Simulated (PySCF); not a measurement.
1,1-difluoropropane (C₃H₆F₂), SMILES CCC(F)F. Geometry: PBE-D3(BJ)/def2-SVP. One conformer was computed; it need not be the lowest.

Computed equilibrium geometry at PBE-D3(BJ)/def2-SVP (PySCF confirms it by a frequency run) as bond lengths and angles, and its point group (one conformer of several):
point group Cs.
Atoms: C1 C2 C3 F4 F5 H6 H7 H8 H9 H10 H11. Bonds (Å): C1–C2 1.528, C1–H6 1.108, C1–H7 1.107, C1–H8 1.108, C2–C3 1.517, C2–H9 1.111, C2–H10 1.111, C3–F4 1.373, C3–F5 1.373, C3–H11 1.115. Bond angles (°): C2–C1–H6 110.7, C2–C1–H7 111.1, C2–C1–H8 110.7, H6–C1–H7 108.2, H6–C1–H8 107.8, H7–C1–H8 108.2, C1–C2–C3 113.0, C1–C2–H9 111.1, C1–C2–H10 111.1, C3–C2–H9 107.4, C3–C2–H10 107.4, H9–C2–H10 106.5, C2–C3–F4 110.4, C2–C3–F5 110.4, C2–C3–H11 113.1, F4–C3–F5 107.4, F4–C3–H11 107.7, F5–C3–H11 107.7.
Charge 0, spin multiplicity 1.
